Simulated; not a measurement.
**Photoemission of the MXene Zr2C1**

Wanted: the XPS lines and the band structure of the MXene Zr2C1.

Program: an electronic-structure code. Level of theory: DFT, PBEsol, plane-wave PAW, default files, scalar-relativistic, in the first sound run; inputs show where later runs differ. Results are calculated unless marked as measured.

## Step 1: Set-up

The cell holds 12 atoms: 8 Zr and 4 C. Its edges and angles: a = 6.600 Å, b = 6.600 Å, c = 17.400 Å, α = 90.0°, β = 90.0°, γ = 120.0°. It derives from Zr2C1. How the cell was made: MXene sheet; termination: bare; lattice typed at the start. Regions: L1, 4 atoms (4 Zr); L2, 4 atoms (4 C); L3, 4 atoms (4 Zr). Vacuum lies along c.

## Step 2: Relaxing the atoms

Levels and vacuum steps follow bond lengths, so the atoms are relaxed first.

Contents of input.yaml:

```yaml
crystal:
  lattice:
    - [6.6, 0.0, 0.0]
    - [-3.3, 5.715767665, 0.0]
    - [0.0, 0.0, 17.4]
  atoms:
    - { symbol: Zr, position: [0.333333333, 0.666666667, 0.568965517] }
    - { symbol: Zr, position: [0.333333333, 0.166666667, 0.568965517] }
    - { symbol: Zr, position: [0.833333333, 0.666666667, 0.568965517] }
    - { symbol: Zr, position: [0.833333333, 0.166666667, 0.568965517] }
    - { symbol: C, position: [0.166666667, 0.333333333, 0.5] }
    - { symbol: C, position: [0.166666667, 0.833333333, 0.5] }
    - { symbol: C, position: [0.666666667, 0.333333333, 0.5] }
    - { symbol: C, position: [0.666666667, 0.833333333, 0.5] }
    - { symbol: Zr, position: [0.0, 0.0, 0.431034483] }
    - { symbol: Zr, position: [0.0, 0.5, 0.431034483] }
    - { symbol: Zr, position: [0.5, 0.0, 0.431034483] }
    - { symbol: Zr, position: [0.5, 0.5, 0.431034483] }
kpoints:
  mp_grid: { grid: [6, 6, 1] }
scf:
  occupations: { method: fermi_dirac, width: 0.05 }
  n_extra_bands: 11
hamiltonian:
  xc: pbesol
  pseudopotentials: { kind: paw }
output:
  forces: true
  write_potential: true
  volumetric_format: []
relax:
  f_tol: 0.03
  max_steps: 45
  cell: { fix: [c, alpha, beta] }
```

On the command line:

```
dft run input.yaml --threads 4 --pin off --max-ram 12288MiB --backend cpu --events-out ev --progress --plain --runs-dir out
```

Numbers of over 12 decimals in the logs are rounded to 6 here.

Output:

```text
scf.n_extra_bands = 11 over 56 filled bands (N_el = 112.0): the run solves 67 bands
Engine: dft, aarch64-unknown-linux-gnu
Pseudopotentials: kind: paw
Pseudopotential: Zr, paw, valence charge 12, recommended cutoff 420 eV (normal), Zr.paw
Pseudopotential: C, paw, valence charge 4, recommended cutoff 420 eV (normal), C.paw
Functional definition: PBEsol
  exchange = pbesol_x
  correlation = pbesol_c
Crystal: 12 atoms, lattice volume = 656.399 Å³
Basis set: ecut = 420 eV, 12695 PW (Γ), exchange–correlation on 90×90×240 points (8 copies of the dense FFT grid, shifted against one another)
Bands: 67, of which v1, the nominal top of the filled ones, is band 56 counted from 1 (55 counted from 0)
Symmetry: 48 space group operations
Space group: P-3m1 (ITA 164), of the structure as read, at distance tolerance 8.7e-5 Å
k-points: 7 of 36
Non-local potential: Zr, projectors of the file, l = 0: 3, l = 1: 2, l = 2: 2, l = 3: 2
Non-local potential: C, projectors of the file, l = 0: 2, l = 1: 2, l = 2: 1
PAW form: soft (Blöchl's): semilocal exchange-correlation on the pseudo side does not see the compensation charge
PAW frozen core: Zr, regenerated for the run's functional, and the local potential with it (the file was generated under x = pbe(κ = 0.804, μ = 0.219515), c = pbe(β = 0.066725))
PAW frozen core: C, regenerated for the run's functional, and the local potential with it (the file was generated under x = pbe(κ = 0.804, μ = 0.219515), c = pbe(β = 0.066725))
PAW one-centre angular grid: Zr, 590 points (default); XC on 64 Gauss nodes
PAW one-centre angular grid: C, 110 points (default); XC on 64 Gauss nodes
Initial density: superposition of atomic densities (neutral atoms: chi_scale 0, normalization atom), corrected by the library's trained network
Initial wavefunctions: pseudopotential atomic-orbital guess
Functional: x = pbesol(κ = 0.804, μ = 0.123457), c = pbesol(β = 0.046)
SCF iter   1: F=—  HF=-34016.231719 eV  |F-HF|=—  |Δ(HF+E_count)|=         —  Δρ=3.23e-3  dr2=7.48e-2  ethr=1.77e-3  ⟨swp⟩=9.0  Hψ=2261  notcnv=0
preconditioner: auto → LDOS  [metal: Δε(μ)=0.039 eV  Ē_g=4.784 eV  σ=0.050 eV  W_gap=0.19  n_scr=82 (ndim 8)  ℏωp=10.0 eV  f_vac=0.582  D(μ)=18.31/eV (n_scr^D=138)  β→1.0]
SCF iter   2: F=—  HF=-34016.240459 eV  |F-HF|=—  |Δ(HF+E_count)|=   8.74e-3  Δρ=1.35e-3  dr2=1.66e-2  ethr=6.68e-5  ⟨swp⟩=3.7  Hψ=1215  notcnv=0  defer=2
SCF iter   3: F=—  HF=-34016.237854 eV  |F-HF|=—  |Δ(HF+E_count)|=   2.60e-3  Δρ=4.08e-4  dr2=2.99e-3  ethr=1.48e-5  ⟨swp⟩=2.0  Hψ=830  notcnv=0  defer=2
SCF iter   4: F=—  HF=-34016.237730 eV  |F-HF|=—  |Δ(HF+E_count)|=   1.24e-4  Δρ=1.37e-4  dr2=2.06e-4  ethr=2.67e-6  ⟨swp⟩=3.0  Hψ=964  notcnv=0  defer=2
SCF iter   5: F=—  HF=-34016.237751 eV  |F-HF|=—  |Δ(HF+E_count)|=   2.08e-5  Δρ=3.84e-5  dr2=3.60e-5  ethr=1.84e-7  ⟨swp⟩=2.0  Hψ=644  notcnv=0  defer=2
SCF iter   6: F=—  HF=-34016.237501 eV  |F-HF|=—  |Δ(HF+E_count)|=   2.50e-4  Δρ=2.33e-5  dr2=4.74e-6  ethr=3.22e-8  ⟨swp⟩=2.0  Hψ=647  notcnv=0  defer=2
SCF iter   7: F=—  HF=-34016.237501 eV  |F-HF|=—  |Δ(HF+E_count)|=   1.84e-7  Δρ=6.10e-6  dr2=4.98e-7  ethr=4.23e-9  ⟨swp⟩=2.4  Hψ=815  notcnv=0  defer=2
SCF iter   8: F=-34016.237501 eV  HF=-34016.237501 eV  |F-HF|=4.45e-9  |Δ(HF+E_count)|=   2.07e-7  Δρ=1.58e-6  dr2=1.61e-8  ethr=8.93e-11  ⟨swp⟩=11.7  Hψ=3709  notcnv=0
SCF 1 converged in 8 iterations: F = -34016.237501 eV  dr2 = 1.61e-8
  greatest PAW one-centre occupation: 0.997 electrons in one spin orbital (limit 2), on the Zr atom at site 11 (counted from 0), in its partial waves of l = 0
relax step   1: F+E_penalty+E_count = -34016.23750137 eV  Δ(F+E_penalty+E_count) = +0.000e0 eV  max|allowed force component| = 7.882e-1 eV/Å  Δτ_max = 0.0000 Å  P = -0.066 GPa  Ω = 656.399 Å³  fix = [c, alpha, beta]  reactions: c +1.846 GPa  (8 SCF iters, dr2 threshold 1.00e-7 eV, accepted)
Crystal: 12 atoms, lattice volume = 593.903 Å³
Basis set: ecut = 420 eV, 11627 PW (Γ), exchange–correlation on 90×90×240 points (8 copies of the dense FFT grid, shifted against one another)
Initial density: handed on by an earlier stage of this run
Initial wavefunctions: those handed on with the density
iter 1 solved again at ethr=1.12e-3 eV; its pass at ethr=3.10e-3 eV (dr2=1.26e0 eV) is discarded
SCF iter   1: F=—  HF=-34015.792145 eV  |F-HF|=—  |Δ(HF+E_count)|=         —  Δρ=1.19e-2  dr2=1.27e0  ethr=1.12e-3  ⟨swp⟩=2.0  Hψ=2560  notcnv=0
preconditioner: auto → LDOS  [metal: Δε(μ)=0.011 eV  Ē_g=4.553 eV  σ=0.050 eV  W_gap=0.06  n_scr=82 (ndim 8)  ℏωp=10.6 eV  f_vac=0.558  D(μ)=18.74/eV (n_scr^D=138)  β→1.0]
SCF iter   2: F=—  HF=-34015.631021 eV  |F-HF|=—  |Δ(HF+E_count)|=   1.61e-1  Δρ=7.84e-3  dr2=9.09e-1  ethr=1.12e-3  ⟨swp⟩=2.9  Hψ=900  notcnv=0
SCF iter   3: F=—  HF=-34015.487094 eV  |F-HF|=—  |Δ(HF+E_count)|=   1.44e-1  Δρ=1.64e-3  dr2=3.33e-2  ethr=8.12e-4  ⟨swp⟩=2.0  Hψ=784  notcnv=0  defer=2
SCF iter   4: F=—  HF=-34015.482504 eV  |F-HF|=—  |Δ(HF+E_count)|=   4.59e-3  Δρ=6.50e-4  dr2=4.59e-3  ethr=2.98e-5  ⟨swp⟩=3.3  Hψ=1059  notcnv=0  defer=2
SCF iter   5: F=—  HF=-34015.481769 eV  |F-HF|=—  |Δ(HF+E_count)|=   7.35e-4  Δρ=1.72e-4  dr2=6.30e-4  ethr=4.10e-6  ⟨swp⟩=2.0  Hψ=630  notcnv=0  defer=2
SCF iter   6: F=—  HF=-34015.481520 eV  |F-HF|=—  |Δ(HF+E_count)|=   2.49e-4  Δρ=8.94e-5  dr2=5.68e-5  ethr=5.63e-7  ⟨swp⟩=2.6  Hψ=847  notcnv=0  defer=2
SCF iter   7: F=—  HF=-34015.481525 eV  |F-HF|=—  |Δ(HF+E_count)|=   4.97e-6  Δρ=2.63e-5  dr2=4.49e-6  ethr=5.07e-8  ⟨swp⟩=2.0  Hψ=744  notcnv=0  defer=2
SCF iter   8: F=-34015.481531 eV  HF=-34015.481531 eV  |F-HF|=1.08e-7  |Δ(HF+E_count)|=   5.94e-6  Δρ=7.54e-6  dr2=2.97e-7  ethr=1.07e-9  ⟨swp⟩=12.3  Hψ=4174  notcnv=0
SCF 2 converged in 8 iterations: F = -34015.481531 eV  dr2 = 2.97e-7
relax step   2: F+E_penalty+E_count = -34015.48153086 eV  Δ(F+E_penalty+E_count) = +7.560e-1 eV  max|allowed force component| = 1.787e0 eV/Å  Δτ_max = 0.1811 Å  P = -0.502 GPa  Ω = 593.903 Å³  energy of the carried Pulay correction = +1.396e-2 eV  fix = [c, alpha, beta]  (8 SCF iters, dr2 threshold 1.20e-6 eV, rejected (line search))
Crystal: 12 atoms, lattice volume = 634.906 Å³
Basis set: ecut = 420 eV, 12419 PW (Γ), exchange–correlation on 90×90×240 points (8 copies of the dense FFT grid, shifted against one another)
iter 1 solved again at ethr=5.35e-4 eV; its pass at ethr=3.10e-3 eV (dr2=5.99e-1 eV) is discarded
SCF iter   1: F=—  HF=-34016.656364 eV  |F-HF|=—  |Δ(HF+E_count)|=         —  Δρ=7.92e-3  dr2=6.20e-1  ethr=5.35e-4  ⟨swp⟩=2.1  Hψ=2467  notcnv=0
[...]
SCF iter  10: F=—  HF=-34016.521576 eV  |F-HF|=—  |Δ(HF+E_count)|=  1.16e-10  Δρ=1.73e-7  dr2=2.93e-10  ethr=1.84e-11  ⟨swp⟩=2.1  Hψ=808  notcnv=0  defer=2
SCF iter  11: F=-34016.521576 eV  HF=-34016.521576 eV  |F-HF|=4.37e-11  |Δ(HF+E_count)|=   1.13e-9  Δρ=7.27e-8  dr2=2.59e-11  ethr=1.00e-12  ⟨swp⟩=8.4  Hψ=2818  notcnv=0
SCF 3 converged in 11 iterations: F = -34016.521576 eV  dr2 = 2.59e-11
relax step   3: F+E_penalty+E_count = -34016.52157558 eV  Δ(F+E_penalty+E_count) = -2.841e-1 eV  max|allowed force component| = 9.424e-3 eV/Å  Δτ_max = 0.0567 Å  P = -0.208 GPa  Ω = 634.906 Å³  energy of the carried Pulay correction = +4.649e-3 eV  fix = [c, alpha, beta]  reactions: c +0.028 GPa  (11 SCF iters, accepted)
[...]
relax step   4: F+E_penalty+E_count = -34016.52667852 eV  Δ(F+E_penalty+E_count) = -5.103e-3 eV  max|allowed force component| = 6.416e-4 eV/Å  Δτ_max = 0.0043 Å  P = +0.041 GPa  Ω = 630.241 Å³  energy of the carried Pulay correction = +5.679e-3 eV  fix = [c, alpha, beta]  reactions: c +0.004 GPa  (6 SCF iters, dr2 threshold 2.67e-7 eV, accepted)
[...]
relax step   5: F+E_penalty+E_count = -34016.52665399 eV  Δ(F+E_penalty+E_count) = +2.453e-5 eV  max|allowed force component| = 3.013e-5 eV/Å  Δτ_max = 0.0006 Å  P = +0.001 GPa  Ω = 630.945 Å³  energy of the carried Pulay correction = +5.523e-3 eV  fix = [c, alpha, beta]  reactions: c +0.005 GPa  (6 SCF iters, dr2 threshold 8.83e-9 eV, accepted)
Initial wavefunctions: pseudopotential atomic-orbital guess (no wavefunctions were taken with the density)
iter 1 solved again at ethr=1.92e-6 eV; its pass at ethr=3.10e-3 eV (dr2=2.15e-3 eV) is discarded
SCF iter   1: F=—  HF=-34016.522393 eV  |F-HF|=—  |Δ(HF+E_count)|=         —  Δρ=5.08e-5  dr2=2.74e-6  ethr=1.92e-6  ⟨swp⟩=3.7  Hψ=3322  notcnv=0
eigensolver tolerance schedule: the retry pair's looser diagonalisation over-reported the residual by 782.90 of it (diagonalisation noise at 0.94 of the residual, at the tolerance the schedule requests for it); recorded, not acted on — ethr = c·dr2/N_el stays at c = 1.0e-1
preconditioner: auto → LDOS  [metal: Δε(μ)=0.052 eV  Ē_g=4.784 eV  σ=0.050 eV  W_gap=0.24  n_scr=82 (ndim 8)  ℏωp=10.2 eV  f_vac=0.575  D(μ)=17.38/eV (n_scr^D=120)  β→1.0]
SCF iter   2: F=—  HF=-34016.522114 eV  |F-HF|=—  |Δ(HF+E_count)|=   2.78e-4  Δρ=1.20e-5  dr2=1.02e-6  ethr=2.45e-9  ⟨swp⟩=3.3  Hψ=1059  notcnv=0
SCF iter   3: F=—  HF=-34016.522114 eV  |F-HF|=—  |Δ(HF+E_count)|=   1.72e-7  Δρ=3.54e-6  dr2=8.68e-8  ethr=9.08e-10  ⟨swp⟩=2.1  Hψ=645  notcnv=0
SCF iter   4: F=—  HF=-34016.522114 eV  |F-HF|=—  |Δ(HF+E_count)|=   1.44e-8  Δρ=6.10e-7  dr2=2.32e-9  ethr=7.75e-11  ⟨swp⟩=2.3  Hψ=663  notcnv=0
SCF iter   5: F=—  HF=-34016.522114 eV  |F-HF|=—  |Δ(HF+E_count)|=  4.37e-11  Δρ=1.27e-7  dr2=1.79e-10  ethr=2.07e-12  ⟨swp⟩=2.9  Hψ=859  notcnv=0
SCF iter   6: F=-34016.522114 eV  HF=-34016.522114 eV  |F-HF|=5.09e-11  |Δ(HF+E_count)|=  2.69e-10  Δρ=3.38e-8  dr2=1.28e-11  ethr=1.00e-12  ⟨swp⟩=10.4  Hψ=2653  notcnv=0
SCF 6 converged in 6 iterations: F = -34016.522114 eV  dr2 = 1.28e-11
relax step   6: F+E_penalty+E_count = -34016.52211429 eV  Δ(F+E_penalty+E_count) = +4.540e-3 eV  max|allowed force component| = 8.347e-5 eV/Å  Δτ_max = 0.0000 Å  P = -0.008 GPa  Ω = 630.945 Å³  fix = [c, alpha, beta]  reactions: c -0.000 GPa  stress off target by 1.22e-2 GPa on what of the cell is left free  SCF on the basis re-selected at this cell (its energy is not comparable with the rows above)  (6 SCF iters)
basis re-selected at this cell: Δ(F+E_penalty+E_count) = +4.540e-3 eV, ΔP = -0.010 GPa vs the last step (what re-selecting the basis moved, of the pressure what is left beyond the Pulay correction that the steps carried, after the strain that the cell walked since its last selection, with what the two solves' SCF thresholds leave and, on support functions, any second-order correction that the steps lacked; it is no m [...]
WARN: The output density's exchange-correlation potential varies sharply where the density is thin. Do not read a vacuum level from v_tot or v_xc, or from such a field of the output density. On a cell that repeats whose density bears no net charge and no dipole along the vacuum's axis use v_es (v_loc + v_h of the components); under efield.dipole_correction with no amplitude use v_es + v_field, which holds any externa [...]
SCF converged after 6 iterations
Free energy (F): -34016.522114 eV
Harris-Foulkes:  -34016.522114 eV  (|F-HF|=5.09e-11)
Internal energy: -34016.382311 eV  (E = F + TS)
E sigma→0 (E₀):  -34016.452213 eV
Entropy (-TS):   -0.139804 eV (-11.650 meV/atom)
Fermi energy:    1.753539 eV
--- Per-component energies (eV) ---
  E_band       = -2043.558585
  E_kinetic    = 3028.677233
  E_local      = -55731.848488  (includes V_loc(G=0)·N_el)
  E_nonlocal   = 758.910138
  E_hartree    = 26170.303360
  E_xc         = -1476.818412
  E_vxc        = -1763.172201  (∫ρ·V_xc dr)
  E_paw        = -23579.914728  (= ΣΔE_a)
  E_vpaw       = -676.732836  (= ΣTr[D̂ρ^β])
  E_aug_tail   = 0.000205  (compensation charges beyond the density's cutoff)
  E_ewald      = 16812.898216
  E_core_change = 1.410166  (= ΣΔE_core)
  E_smearing   = -0.139804  (= −TS)
  E_closure    = 0.000000  (closes the sum)
  Σ components = -34016.522114   (vs F -34016.522114, Δ=0.00e0)
--- Forces (eV/Å), atoms counted from 1 ---
  atom   1  Zr     0.00000000     0.00000000     0.00008347
  atom   2  Zr    -0.00000000     0.00000000     0.00008347
  atom   3  Zr     0.00000000     0.00000000     0.00008347
  atom   4  Zr     0.00000000     0.00000000     0.00008347
  atom   5  C      0.00000000    -0.00000000     0.00000000
  atom   6  C      0.00000000     0.00000000     0.00000000
  atom   7  C      0.00000000     0.00000000     0.00000000
  atom   8  C      0.00000000     0.00000000     0.00000000
  atom   9  Zr     0.00000000    -0.00000000    -0.00008347
  atom  10  Zr    -0.00000000    -0.00000000    -0.00008347
  atom  11  Zr     0.00000000    -0.00000000    -0.00008347
  atom  12  Zr    -0.00000000    -0.00000000    -0.00008347
  max |Σ_I F_I| component: 3.47e-18 eV/Å
--- Stress (GPa, compression-positive) ---
       -0.012228      -0.000000      -0.000000
       -0.000000      -0.012228      -0.000000
       -0.000000      -0.000000      -0.000243
  P = ⅓ Tr σ = -0.0082 GPa (-0.082 kbar)
--- Band table (eV; the first three rows and the last of 7) ---
  k-point 0: bands = [... 52 lower, 1.2522, 1.9214, 2.2991, 2.2991, 2.2991, 2.3248, 2.3248, 2.3248, ... 7 higher]
  k-point 1: bands = [... 52 lower, 1.2156, 1.9692, 2.0208, 2.1353, 2.1652, 2.1652, 2.2226, 2.2226, ... 7 higher]
  k-point 2: bands = [... 52 lower, 1.1392, 1.3675, 1.6463, 1.7987, 1.8164, 1.8164, 1.9872, 1.9872, ... 7 higher]
  k-point 6: bands = [... 52 lower, 1.1462, 1.1462, 1.5458, 1.6389, 1.6389, 1.8026, 1.8026, 1.8026, ... 7 higher]
--- Relaxed structure (5 steps of the walk, 4 accepted, 1 SCFs on fresh bases) ---
  F+E_penalty+E_count = -34016.52211429 eV   max|allowed force component| = 8.347e-5 eV/Å   (the final SCF, on the basis selected at the relaxed cell)
  cell:  # Å, volume = 630.9450 Å³
    - [6.470768, 0.0, 0]
    - [-3.235384, 5.603849, 0]
    - [0, 0, 17.4]
  atoms:
    - { symbol: Zr, position: [0.333333, 0.666667, 0.572435] }
    - { symbol: Zr, position: [0.333333, 0.166667, 0.572435] }
    - { symbol: Zr, position: [0.833333, 0.666667, 0.572435] }
    - { symbol: Zr, position: [0.833333, 0.166667, 0.572435] }
    - { symbol: C, position: [0.166667, 0.333333, 0.5] }
    - { symbol: C, position: [0.166667, 0.833333, 0.5] }
    - { symbol: C, position: [0.666667, 0.333333, 0.5] }
    - { symbol: C, position: [0.666667, 0.833333, 0.5] }
    - { symbol: Zr, position: [0, 0, 0.427565] }
    - { symbol: Zr, position: [0, 0.5, 0.427565] }
    - { symbol: Zr, position: [0.5, 0, 0.427565] }
    - { symbol: Zr, position: [0.5, 0.5, 0.427565] }
```

Wall time 29 s (4 threads of Arm Neoverse V1, shared host); peak memory 1.5 GiB; 1.8 min of CPU time.

Step by step:

```csv
step,energy less that of the first step (eV),largest force component (eV/Å),pressure (GPa),volume (Å³)
1,0.0000,0.7882,-0.07,656.40
2,0.7560,1.7867,-0.50,593.90
3,-0.2841,0.0094,-0.21,634.91
4,-0.2892,0.0006,0.04,630.24
5,-0.2892,0.0000,0.00,630.94
6*,-0.2846,0.0001,-0.01,630.94
```

Relaxation steps marked * repeat the geometry before them on a plane-wave basis chosen anew for their cell, so energy and pressure can jump there. Relaxation step 2 was tried and not accepted.

The run keeps the 48 symmetry operations that it works with, so distortions that break them were not tested.

```csv
cell as run,before,after,change
a (Å),6.600,6.471,-2.0 %
b (Å),6.600,6.471,-2.0 %
```

The atoms that moved most (Å, along periodic axes as changes of fractional coordinates times the final cell, across vacuum about the mean position):

```csv
atom,dx,dy,dz,length
Zr1,0.000,0.000,0.060,0.060
Zr2,0.000,0.000,0.060,0.060
Zr3,0.000,0.000,0.060,0.060
Zr4,0.000,0.000,0.060,0.060
Zr9,0.000,0.000,-0.060,0.060
Zr10,0.000,0.000,-0.060,0.060
Zr11,0.000,0.000,-0.060,0.060
Zr12,0.000,0.000,-0.060,0.060
```

This step gave:

| Item | Value |
| --- | --- |
| free energy | -34016.5221 eV |
| energy at zero smearing | -34016.4522 eV |
| smearing term TS | 0.1398 eV |
| Fermi energy | 1.754 eV |
| symmetry operations | 48 |
| pressure | -0.008233 GPa |
| work function, upper face | 4.357 eV |
| work function, lower face | 4.357 eV |

The relaxation ends with a largest force component of 8.3e-5 eV/Å.

(Part 1 of 4 ends here.)

[Logs are printed without paths, hosts, clocks, repeated set-up lines and the standing remarks that a program may print on its own settings, such as how far it seeks lower states.]

[Hosts, paths, dates, database ids (printed as entryN), source tags and the programs' standing remarks are cut or masked in the printed files.]

[Maps of the electrostatic potential energy from the program leave out the sawtooth potential of an applied field or a dipole correction, so their vacuum need not be flat; work functions include it.]
